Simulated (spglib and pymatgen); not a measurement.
## Yb7In(NiGe3)4 in P4/m

Space group P4/m (No. 83); a = b = 10.3812 Å, c = 4.2683 Å, α = β = γ = 90.00°

| atom | site | symmetry | x | y | z |
|---|---|---|---|---|---|
| Yb | 4k | m.. | 0.3240 | 0.3222 | 0.5000 |
| Yb | 1a | 4/m.. | 0.0000 | 0.0000 | 0.0000 |
| Yb | 2f | 2/m.. | 0.0000 | 0.5000 | 0.5000 |
| In | 1c | 4/m.. | 0.5000 | 0.5000 | 0.0000 |
| Ni | 4j | m.. | 0.2784 | 0.1158 | 0.0000 |
| Ge | 4j | m.. | 0.4907 | 0.2107 | 0.0000 |
| Ge | 4j | m.. | 0.1142 | 0.2854 | 0.0000 |
| Ge | 4k | m.. | 0.1896 | 0.0626 | 0.5000 |

Q: Expand the sites to the full conventional cell.

A: 24 atoms, in fractional coordinates:

| atom | x | y | z |
|---|---|---|---|
| Yb | 0.3222 | 0.6760 | 0.5000 |
| Yb | 0.3240 | 0.3222 | 0.5000 |
| Yb | 0.6760 | 0.6778 | 0.5000 |
| Yb | 0.6778 | 0.3240 | 0.5000 |
| Yb | 0.0000 | 0.0000 | 0.0000 |
| Yb | 0.0000 | 0.5000 | 0.5000 |
| Yb | 0.5000 | 0.0000 | 0.5000 |
| In | 0.5000 | 0.5000 | 0.0000 |
| Ni | 0.1158 | 0.7216 | 0.0000 |
| Ni | 0.2784 | 0.1158 | 0.0000 |
| Ni | 0.7216 | 0.8842 | 0.0000 |
| Ni | 0.8842 | 0.2784 | 0.0000 |
| Ge | 0.2107 | 0.5093 | 0.0000 |
| Ge | 0.4907 | 0.2107 | 0.0000 |
| Ge | 0.5093 | 0.7893 | 0.0000 |
| Ge | 0.7893 | 0.4907 | 0.0000 |
| Ge | 0.1142 | 0.2854 | 0.0000 |
| Ge | 0.2854 | 0.8858 | 0.0000 |
| Ge | 0.7146 | 0.1142 | 0.0000 |
| Ge | 0.8858 | 0.7146 | 0.0000 |
| Ge | 0.0626 | 0.8104 | 0.5000 |
| Ge | 0.1896 | 0.0626 | 0.5000 |
| Ge | 0.8104 | 0.9374 | 0.5000 |
| Ge | 0.9374 | 0.1896 | 0.5000 |

Structure: Materials Project mp-1190414, relaxed with DFT. By spglib and pymatgen, symprec 0.01 Å.
